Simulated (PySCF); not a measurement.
Gas-phase reaction: In(CH3)3.NH3 + 5 C3H4 (allene) = In(CH3)2NH2 + 4 C4H6 (butadiene)

Method: PySCF energies plus ideal-gas RRHO corrections (1 bar). † marks an energy on the PBE0/def2-TZVP geometry and frequencies; other levels use their own. MP2 freezes the core. All species are closed-shell singlets. B3LYP is the form with VWN-RPA correlation. In: scalar-relativistic def2 core potential, no spin-orbit coupling. Adducts (In(CH3)3.NH3) have no counterpoise correction, and HF, PBE, BLYP, B3LYP and PBE0 lack dispersion. In(CH3)3.NH3, In(CH3)2NH2: computed as isolated molecules; such fragments, hydroxides, amides, oligomers or adducts are transient or little studied in the gas. MP2 isn't extrapolated to the basis-set limit.

```json
[
 {"level": "B3LYP/def2-TZVP†", "ΔH°(298 K), kJ": "…"},
 {"level": "BLYP/def2-TZVP†", "ΔH°(298 K), kJ": "-336"},
 {"level": "M06-2X/def2-TZVP†", "ΔH°(298 K), kJ": "-377"},
 {"level": "MP2/def2-SVP†", "ΔH°(298 K), kJ": "-448"},
 {"level": "MP2/def2-TZVPP†", "ΔH°(298 K), kJ": "…"},
 {"level": "PBE0/def2-SVP†", "ΔH°(298 K), kJ": "…"},
 {"level": "PBE0/def2-TZVP", "ΔH°(298 K), kJ": "-402"},
 {"level": "r2SCAN/def2-TZVP†", "ΔH°(298 K), kJ": "-386"},
 {"level": "LDA/def2-TZVP†", "ΔH°(298 K), kJ": "-419"},
 {"level": "ωB97M-V/def2-TZVP†", "ΔH°(298 K), kJ": "-378"},
 {"level": "ωB97X-V/def2-TZVP†", "ΔH°(298 K), kJ": "…"}
]
```

**Question.** Some entries are withheld; supply them.

**Answer.** 
- B3LYP/def2-TZVP†, ΔH°(298 K), kJ: -368
- MP2/def2-TZVPP†, ΔH°(298 K), kJ: -432
- PBE0/def2-SVP†, ΔH°(298 K), kJ: -421
- ωB97X-V/def2-TZVP†, ΔH°(298 K), kJ: -403
